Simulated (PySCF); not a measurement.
Gas-phase reaction: 2 AlH3 + C3H4 (propyne) + (CH3)2NH = Al(CH3)2NH2 + Al(CH3)3

Energies from PySCF, thermal terms from the rigid-rotor harmonic-oscillator model, ideal gas at 1 bar. † marks an energy on the PBE0/def2-TZVP geometry and frequencies; other levels use their own. MP2 freezes the core. 6-31G* has spherical d functions here. All species are closed-shell singlets. Methyl groups turn as free rotors in Al(CH3)2NH2, Al(CH3)3. AlH3, Al(CH3)2NH2: computed as isolated molecules; such fragments, hydroxides, amides, oligomers or adducts are transient or little studied in the gas. MP2 isn't extrapolated to the basis-set limit; its ΔH°(298 K) is -579.0 kJ in def2-SVP and -634.2 kJ in def2-TZVPP. The harmonic model lacks anharmonicity and excited electronic states, which grow with temperature; levels with a mode under 35 cm⁻¹ are left out. Internal rotation in (CH3)2NH is treated as a harmonic vibration of one conformer, which makes the entropy rough.

```csv
level,"ΔE electronic, kJ","ΔH°(298 K), kJ","ΔS°(298 K), J/K","ΔG°(600 K), kJ"
BLYP/def2-TZVP†,-600,-560,-240,-417
HF/6-31G*,-544,-505,-243,-360
MP2/def2-TZVPP†,-674,-634,-240,-491
r2SCAN/def2-TZVP†,-690,-650,-240,-507
LDA/def2-TZVP†,-719,-680,-240,-537
ωB97M-V/def2-TZVP†,-666,-626,-240,-483
ωB97X-V/def2-TZVP†,-657,-617,-240,-474
```
ΔH° is lowest at LDA/def2-TZVP† and highest at HF/6-31G*. No reference value is set beside these.
